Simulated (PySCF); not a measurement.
Si(Cl)2(Br)(Me) (CH3BrCl2Si), SMILES C[Si](Cl)(Cl)Br.

Coordinates come from a PBE-D3(BJ)/def2-SVP optimisation.

Level of theory: PBE-D3(BJ)/def2-SVP in PySCF.

Frequencies are harmonic and unscaled.

| mode | ν (cm⁻¹) | IR (km/mol) | moving atoms (share of kinetic energy) |
|---|---|---|---|
| 1 | 127 | 0.5 | Cl 59 %, Br 19 %, C 12 % |
| 2 | 135 | 0.8 | Cl 54 %, C 19 %, Br 16 %, H 9 % |
| 3 | 162 | 0.0 | H 99 % |
| 4 | 184 | 1.5 | Br 29 %, C 26 %, Cl 23 %, H 19 % |
| 5 | 197 | 1.2 | Cl 35 %, C 26 %, H 23 %, Si 12 % |
| 6 | 204 | 7.0 | Cl 54 %, Si 25 %, C 12 % |
| 7 | 376 | 29.7 | Si 30 %, Cl 30 %, Br 19 %, C 15 % |
| 8 | 521 | 115.5 | Si 56 %, Cl 31 % |
| 9 | 571 | 111.7 | Si 56 %, Cl 36 % |
| 10 | 733 | 68.3 | Si 44 %, C 39 %, H 16 % |
| 11 | 784 | 85.8 | H 71 %, C 20 %, Si 9 % |
| 12 | 788 | 76.3 | H 69 %, C 20 %, Si 10 % |
| 13 | 1218 | 19.3 | H 78 %, C 22 % |
| 14 | 1370 | 4.8 | H 96 % |
| 15 | 1371 | 3.2 | H 96 % |
| 16 | 2985 | 0.2 | H 97 % |
| 17 | 3095 | 0.0 | H 91 %, C 9 % |
| 18 | 3098 | 0.0 | H 91 %, C 9 % |
